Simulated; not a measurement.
Job for the program: R-BLYP/def2-TZVPP on CH6Si2 (SMILES C[Si][SiH3]), a point of a torsion scan.

Input for the program:
```yaml
crystal:
  periodic: [false, false, false]
  atoms:
    - {symbol: C, position_ang: [1.75256915, -0.01339511, 0.06155782]}
    - {symbol: Si, position_ang: [0.19038876, 0.64003201, -0.86251110]}
    - {symbol: Si, position_ang: [-1.05940685, -1.21305522, -1.38161992]}
    - {symbol: H, position_ang: [2.32717398, -0.69423226, -0.56539845]}
    - {symbol: H, position_ang: [2.41965469, 0.79362590, 0.35803850]}
    - {symbol: H, position_ang: [1.47818758, -0.55511148, 0.96601007]}
    - {symbol: H, position_ang: [-0.82447038, -2.64954141, -1.14502951]}
    - {symbol: H, position_ang: [-1.28558814, -1.13950090, -2.83836528]}
    - {symbol: H, position_ang: [-2.38065689, -0.97741325, -0.76689967]}
basis:
  gaussian:
    orbitals: def2-TZVPP
hamiltonian:
  xc: {name: BLYP}
scf: {lower_state_search: off}
```

Predict the final total energy.

-620.6266 hartree.
